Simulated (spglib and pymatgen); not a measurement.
## Mg₂Cu₃Si: one structure

```yaml
crystal:
  lattice:
    - [4.97176, 0.00000, 0.00000]
    - [-2.48588, 4.30567, 0.00000]
    - [0.00000, 0.00000, 7.80491]
  atoms:
    - { symbol: Mg, position: [0.33333, 0.66667, 0.06134] }
    - { symbol: Mg, position: [0.66667, 0.33333, 0.93866] }
    - { symbol: Mg, position: [0.66667, 0.33333, 0.56134] }
    - { symbol: Mg, position: [0.33333, 0.66667, 0.43866] }
    - { symbol: Si, position: [0.00000, 0.00000, 0.00000] }
    - { symbol: Si, position: [0.00000, 0.00000, 0.50000] }
    - { symbol: Cu, position: [0.16855, 0.33710, 0.75000] }
    - { symbol: Cu, position: [0.83145, 0.66290, 0.25000] }
    - { symbol: Cu, position: [0.83145, 0.16855, 0.25000] }
    - { symbol: Cu, position: [0.16855, 0.83145, 0.75000] }
    - { symbol: Cu, position: [0.66290, 0.83145, 0.75000] }
    - { symbol: Cu, position: [0.33710, 0.16855, 0.25000] }
```

Problem. Write the same structure as an XYZ file.

Solution. 
```xyz
12
Lattice="4.9718 0.0000 0.0000 -2.4859 4.3057 0.0000 0.0000 0.0000 7.8049" Properties=species:S:1:pos:R:3 pbc="T T T"
Mg     0.0000     2.8704     0.4788
Mg     2.4859     1.4352     7.3262
Mg     2.4859     1.4352     4.3812
Mg     0.0000     2.8704     3.4237
Si     0.0000     0.0000     0.0000
Si     0.0000     0.0000     3.9025
Cu     0.0000     1.4514     5.8537
Cu     2.4859     2.8542     1.9512
Cu     3.7148     0.7257     1.9512
Cu    -1.2289     3.5799     5.8537
Cu     1.2289     3.5799     5.8537
Cu     1.2570     0.7257     1.9512
```

Structure: Materials Project mp-10746, relaxed with DFT. Worked out with spglib and pymatgen to 0.01 Å.
